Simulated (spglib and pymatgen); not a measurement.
Space group Pbam (No. 55); a = 8.0380 Å, b = 18.0954 Å, c = 3.6093 Å, α = 90.00°, β = 90.00°, γ = 90.00°

```tsv
atom	site	symmetry	x	y	z
Ho	4g	..m	0.1153	0.4155	0.0000
Ho	4g	..m	0.2432	0.2204	0.0000
Ho	2a	..2/m	0.0000	0.0000	0.0000
In	4h	..m	0.4240	0.3513	0.5000
In	4h	..m	0.2899	0.0677	0.5000
Pt	4h	..m	0.0266	0.3038	0.5000
```

How many optical modes are there at Γ, of which symmetry, and which show in IR and Raman spectra?

Point group mmm, 22 atoms in the primitive cell, 66 modes. Γ = 10Ag + 10B1g + 5B2g + 5B3g + 6Au + 6B1u + 12B2u + 12B3u. Acoustic: B1u + B2u + B3u. IR active: 5B1u + 11B2u + 11B3u. Raman active: 10Ag + 10B1g + 5B2g + 5B3g. Silent: 6Au. (Labels as in phonopy's character tables, standard setting.)

Structure: Materials Project mp-1212246, relaxed with DFT. By spglib and pymatgen, symprec 0.01 Å.
